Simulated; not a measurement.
# Lattice dynamics of BiN (model cell, started as NiAs type), part 2 of 2

Task: relax BiN (model cell, started as NiAs type), then find its harmonic phonons.

DFT PBEsol, scalar-relativistic, plane waves, PAW.

So far. Step 4 (Tight relaxation): The forces vanish by symmetry and the pressure is -0.005 GPa, within the tolerances set. The cell now holds 16.77 Å³/atom. Step 5 (Linear response at the zone centre): Before it was imposed, the acoustic sum rule was missed by 2.2e-5 eV/Å². Small misses are needed for a sound result but don't prove that mesh and cutoff are converged. The lowest optical mode is imaginary, 278.3i cm⁻¹, so the energy falls along it. The relaxed cell has a = 3.497, c = 6.333 Å (conventional setting).

The structure was built from a prototype and need not be the compound's stable phase.

### Step 6. Response at finite wavevector

The mesh has a single point along some directions, so zone-edge points there are not solved. Linear response on a 3×3×1 q mesh gives force constants as far as a supercell of that size would.

Input file input.yaml:

```yaml
crystal:
  lattice:
    - [3.4973696593, 2.9557e-06, 0.0]
    - [-1.7486873894, 3.0288094935, 0.0]
    - [0.0, 0.0, 6.333470015]
  atoms:
    - { symbol: Bi, position: [0.0, 0.0, 0.0] }
    - { symbol: Bi, position: [0.0, 0.0, 0.5] }
    - { symbol: "N", position: [0.3333333333, 0.6666666667, 0.25] }
    - { symbol: "N", position: [0.6666666667, 0.3333333333, 0.75] }
kpoints:
  mp_grid: { grid: [12, 12, 6] }
hamiltonian:
  xc: pbesol
scf:
  occupations: { method: methfessel_paxton, width: 0.15 }
output:
  eigenvalues: true
phonons:
  method: dfpt
  qmesh: [3, 3, 1]
  temperatures: { t_max: 1000, t_step: 50 }
  qpath:
    path:
      - [[0.0, 0.0, 0.0], [0.5, 0.0, 0.0], [0.33333333, 0.33333333, 0.0], [0.0, 0.0, 0.0], [0.0, 0.0, 0.5], [0.5, 0.0, 0.5], [0.33333333, 0.33333333, 0.5], [0.0, 0.0, 0.5]]
      - [[0.5, 0.0, 0.5], [0.5, 0.0, 0.0]]
      - [[0.33333333, 0.33333333, 0.5], [0.33333333, 0.33333333, 0.0]]
    npoints: 10
```

Launch:

```console
$ dft run input.yaml --threads 4 --pin off --max-ram 7168MiB --backend cpu --events-out ev --progress --plain --runs-dir out
```

Numbers of over 12 decimals in the logs are rounded to 6 here.

Output:

```text
[...]
Crystal: 4 atoms, lattice volume = 67.090 Å³
Basis set: ecut = 420 eV, 1311 PW (Γ), exchange–correlation on 48×48×96 points (8 copies of the dense FFT grid, shifted against one another)
Bands: 24, of which v1, the nominal top of the filled ones, is band 20 counted from 1 (19 counted from 0)
Symmetry: 24 space group operations
k-points: 76 of 864
[...]
SCF iter   1: F=—  HF=-25237.652073 eV  |F-HF|=—  |Δ(HF+E_count)|=         —  Δρ=1.83e-2  dr2=2.90e-1  ethr=1.77e-3  ⟨swp⟩=5.4  Hψ=7891  notcnv=0
[...]
SCF iter  10: F=-25237.595642 eV  HF=-25237.595642 eV  |F-HF|=1.09e-11  |Δ(HF+E_count)|=  3.64e-12  S|Δr|=    0.00e0  Δρ=3.60e-8  dr2=9.78e-13  ethr=1.00e-12  ⟨swp⟩=6.0  Hψ=8627  notcnv=0
SCF 1 converged in 10 iterations: F = -25237.595642 eV  dr2 = 9.78e-13
[...]
phonons: the bands overlap, so this run is a metal and interpolates without the dipole-dipole term. If the crystal is really an insulator or semiconductor, its LO-TO splitting is missing
NSCF: frozen V_eff on 76 k-points
[...]
DFPT response loops at q = (0, 0, 0) (fractional): preconditioner auto → Kerker (q_TF=auto, 2.503 Å⁻¹) (partly filled bands, converged f_vac=0.000); β = 1.00, the filter's whole step (`scf.mixing.beta` (0.50) is not read by the response loops under this deck's `scf.mixing.preconditioner`; to damp them name `kerker` or `kerker_dos`, under which they read `scf.mixing.beta`, and type it under 1.00, their step now; both keys bind the ground state too); Broyden in place of MSR1
[...]
SCF converged after 10 iterations
[...]
Free energy (F): -25237.595642 eV
[...]
Internal energy: -25237.592669 eV  (E = F + TS)
E sigma→0 (E₀):  -25237.594899 eV
Entropy (-TS):   -0.002973 eV (-0.743 meV/atom)
Fermi energy:    13.098774 eV
[...]
--- Band table (eV; the first three rows and the last of 76) ---
  k-point 0: bands = [... 16 lower, 11.0322, 11.6989, 11.6989, 12.1695, 14.1948, 17.2848, 17.2848, 18.2212]
  k-point 1: bands = [... 16 lower, 11.0783, 11.6564, 11.6564, 12.0562, 14.3818, 17.3157, 17.3157, 18.1083]
  k-point 2: bands = [... 16 lower, 11.2035, 11.5382, 11.5382, 11.7417, 14.9273, 16.9686, 17.4163, 17.4163]
  k-point 75: bands = [... 16 lower, 10.9194, 10.9194, 10.9291, 10.9291, 12.6863, 12.6863, 17.3243, 17.3243]
--- Phonons (Γ-DFPT): 4 representative perturbations + reference (Σ response iterations 12) ---
  ASR residual: 1.879e-5 → 0.000e0 eV/Å²; symmetrization residual: 2.532e-6 eV/Å²
  ASR residual per site (eV/Å²): 1.45e-5 1.45e-5 1.88e-5 1.88e-5
[...]
--- Phonons (arbitrary-q DFPT): 3 irreducible q on the 3×3×1 mesh ---
  q = [0.0000, 0.0000, 0.0000] (star 1, of the zone-centre solve; hermiticity 3.46e-7, symmetrization 5.48e-8): -278.32 -43.69 -43.69 -0.00 -0.00 0.00 59.42 59.42 182.23 272.91 272.91 366.34
  q = [0.0000, 0.3333, 0.0000] (star 6, 6 solved perturbations in 3660 linear systems a pass and spin channel, the states on 864 of 864 k-point pairs; hermiticity 1.18e-6, symmetrization 7.73e-8): -173.23 -75.01 -43.25 32.08 74.90 95.42 102.32 142.61 171.81 292.21 292.22 335.55
[...]
sum rule: each row above includes the acoustic sum rule's correction from the zone centre's row sums; it moved no ω² by more than (0.60 cm⁻¹)²
  mesh force constants: q→R imaginary residual 0.00e0; ASR residual 1.879e-5 → 0.000e0 eV/Å²; symmetrization residual 1.243e-14 eV/Å²
  interpolated dispersion: 93 rows × 12 modes
  density of states and harmonic sums: on the 21×21×10 q-mesh, interpolated from the force constants of a 3×3×1 supercell (no non-analytic term)
  largest difference from the sums on the solved wave vectors: F 3.38e-1 eV, S 4.69e-4 and C_V 1.34e-4 eV/K
  zero-point energy: 0.099753 eV/cell   skipped modes (ω ≤ 0): 486, of them read as no rigid motion or as one in doubt: 483 (1.589e0 modes/cell left out, lowest -278.32 cm⁻¹)   left out of the sums: 1.33e-1 of the cell's modes: C_V's classical limit lies that fraction below 3 k_B per atom; for a crystal, a wire or a layer, F and S can be off by more, and a phonons.interpolated_qmesh denser along its periods is the remedy for the sampling
```

The job ended after 8.2 min (4 threads of Arm Neoverse N1, shared host; peak memory 3.7 GiB; 32 min of CPU time).

Numbers from this step:

| Property | Result |
| --- | --- |
| sum-rule residual before enforcement | 1.88e-5 eV/Å² |
| lowest mode on the q mesh (acoustic modes at Γ apart) | -278.3 cm⁻¹ |
| highest frequency at a solved wavevector (no LO-TO term at Γ) | 366.3 cm⁻¹ |

Frequencies (cm⁻¹) solved at each irreducible wavevector; negative means imaginary. Frequencies by wavevector, by row:

| q in reciprocal lattice units | star | mode 1 | mode 2 | mode 3 | mode 4 | mode 10 | mode 11 | mode 12 |
| --- | --- | --- | --- | --- | --- | --- | --- | --- |
| 0 0 0 | 1 | -278.3 | -43.7 | -43.7 | 0 | 272.9 | 272.9 | 366.3 |
| 0 0.3333 0 | 6 | -173.2 | -75 | -43.2 | 32.1 | 292.2 | 292.2 | 335.6 |
| 0.3333 0.3333 0 | 2 | -116.3 | -60.9 | 74.7 | 74.7 | 285 | 285 | 312.8 |

Symmetry leaves 3 wavevectors to solve. The lowest mode among them, the acoustic zeros apart, lies at Γ and is imaginary, 278.3i cm⁻¹, so the energy falls along it.

### Step 7. Another isotope

An isotope changes the mass and not the force constants, so no new electronic calculation is needed; the shifts show which modes move this element.

The same force constants with the mass of N changed from 14.007 to 15.000 u (phonopy, no LO-TO term). Both lists are sorted by frequency; levels can cross, so a row need not hold one and the same mode. Modes under 3 cm⁻¹ are left out. Isotope shifts, by row:

| q | rank | natural mass (cm⁻¹) | changed mass (cm⁻¹) |
| --- | --- | --- | --- |
| 0 0 0 | 1 | -278.3 | -269.6 |
| 0 0 0 | 2 | -43.69 | -43.69 |
| 0 0 0 | 3 | -43.69 | -43.69 |
| 0 0 0 | 7 | 59.42 | 57.55 |
| 0 0 0 | 8 | 59.42 | 57.55 |
| 0 0 0 | 9 | 182.2 | 182.2 |
| 0 0 0 | 10 | 272.9 | 263.7 |
| 0 0 0 | 11 | 272.9 | 263.7 |
| 0 0 0 | 12 | 366.3 | 354 |
| 0 0.3333 0 | 1 | -173.2 | -168.3 |
| 0 0.3333 0 | 2 | -75.01 | -73.29 |
| 0 0.3333 0 | 3 | -43.25 | -43.17 |
| 0 0.3333 0 | 4 | 32.08 | 32.08 |
| 0 0.3333 0 | 5 | 74.9 | 74.08 |
| 0 0.3333 0 | 6 | 95.42 | 94.35 |
| 0 0.3333 0 | 7 | 102.3 | 101.9 |
| 0 0.3333 0 | 8 | 142.6 | 142 |
| 0 0.3333 0 | 9 | 171.8 | 168.6 |
| 0 0.3333 0 | 10 | 292.2 | 282.4 |
| 0 0.3333 0 | 11 | 292.2 | 282.4 |
| 0 0.3333 0 | 12 | 335.6 | 324.4 |
| 0.3333 0.3333 0 | 1 | -116.3 | -113 |
| 0.3333 0.3333 0 | 2 | -60.9 | -60.9 |
| 0.3333 0.3333 0 | 3 | 74.65 | 74.48 |
| 0.3333 0.3333 0 | 4 | 74.65 | 74.48 |
| 0.3333 0.3333 0 | 5 | 110.8 | 110.8 |
| 0.3333 0.3333 0 | 6 | 110.8 | 110.8 |
| 0.3333 0.3333 0 | 7 | 146.2 | 145.4 |
| 0.3333 0.3333 0 | 8 | 158 | 153 |
| 0.3333 0.3333 0 | 9 | 158 | 153 |
| 0.3333 0.3333 0 | 10 | 285 | 275.4 |
| 0.3333 0.3333 0 | 11 | 285 | 275.4 |
| 0.3333 0.3333 0 | 12 | 312.8 | 302.3 |

A mode of this element alone would shift by -3.37 %. The highest zone-centre frequency without the field goes from 366.3 to 354.0 cm⁻¹ (-3.4 %).

### Step 8. Summary of results

```json
{"space group after relaxation (within 0.01 Å)": "P6_3/mmc", "volume per atom": "16.8 Å³", "electronic character": "no gap on this mesh", "highest optical mode at the zone centre (no LO-TO term)": "366 cm⁻¹", "lowest optical zone-centre mode": "-278 cm⁻¹", "lowest mode on the q mesh (acoustic modes at Γ apart)": "-278 cm⁻¹", "imaginary modes on the 3×3×1 q mesh": "yes"}
```

What this shows: Modes are clearly imaginary (beyond 10i cm⁻¹) at 3 of the 3 irreducible wavevectors, most at Γ (278.3i cm⁻¹), so this structure is not a minimum of the energy. The optical modes at Γ span -278 to 366 cm⁻¹ (negative means imaginary). The highest mode in this list at Γ, 366.3 cm⁻¹, is mostly motion of N (100 % of the kinetic energy). The q mesh is too sparse to interpolate, so only the solved wavevectors are given. With no gap, or one that is small against the smearing, the frequencies hang on the k mesh and the smearing, most of all near Kohn anomalies. Spin-orbit coupling is left out, which can matter for the heavy elements here. The starting cell was built on a prototype and not taken from a measurement, so the phase need not exist. These are harmonic frequencies at zero temperature: anharmonic shifts, linewidths and thermal expansion are left out.

[Logs are printed without paths, hosts, clocks, repeated set-up lines and the standing remarks that a program may print on its own settings, such as how far it seeks lower states.]

[Hosts, paths, dates, database ids (printed as entryN), source tags and the programs' standing remarks are cut or masked in the printed files.]
